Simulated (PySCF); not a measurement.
Gas-phase reaction: 2 Cl2 + 2 CH3 = 2 CH2Cl2 + H2

Energies from PySCF, thermal terms from the rigid-rotor harmonic-oscillator model, ideal gas at 1 bar. The comparison is the NASA 1993 polynomial table, which mixes measured and estimated data. † marks an energy on the PBE0/def2-TZVP geometry and frequencies; other levels use their own. CCSD(T) freezes the core. 6-31G* has spherical d functions here. Open shells (unrestricted): CH3 (multiplicity 2); the rest are closed-shell singlets. CCSD(T) isn't extrapolated to the basis-set limit; its ΔH°(298 K) is -481.0 kJ in def2-SVP and -480.4 kJ in def2-TZVPP. The harmonic model lacks anharmonicity and excited electronic states, which grow with temperature; levels with a mode under 35 cm⁻¹ are left out.

ΔH° and ΔS° at 298 K: table -485 kJ, -163 J/K; CCSD(T)/def2-SVP† -481 kJ, -164 J/K; HF/6-31G* -387 kJ, -173 J/K; M06-2X/def2-TZVP† -490 kJ, -164 J/K; PBE/def2-TZVP† -471 kJ, -164 J/K; ωB97X-V/def2-TZVP† -495 kJ, -164 J/K.

Question: With the heat capacities included, give log10 K at 500, 600, 1000, 1400, 1600 K for each.

Answer: 
| T (K) | table | CCSD(T)/def2-SVP† | HF/6-31G* | M06-2X/def2-TZVP† | PBE/def2-TZVP† | ωB97X-V/def2-TZVP† |
|---|---|---|---|---|---|---|
| 500 | 42.1 | 41.6 | 31.3 | 42.6 | 40.6 | 43.1 |
| 600 | 33.6 | 33.2 | 24.5 | 34.0 | 32.4 | 34.4 |
| 1000 | 16.8 | 16.4 | 10.9 | 16.9 | 15.9 | 17.2 |
| 1400 | 9.6 | 9.3 | 5.2 | 9.7 | 9.0 | 9.9 |
| 1600 | 7.4 | 7.1 | 3.4 | 7.4 | 6.8 | 7.6 |
Ten kJ in ΔG° is worth 1.04 decades in K at 500 K and 0.33 at 1600 K. Holding ΔH° and ΔS° at their 298 K values would give 7.3 (table), 7.1 (CCSD(T)/def2-SVP†), 3.6 (HF/6-31G*) at 1600 K.
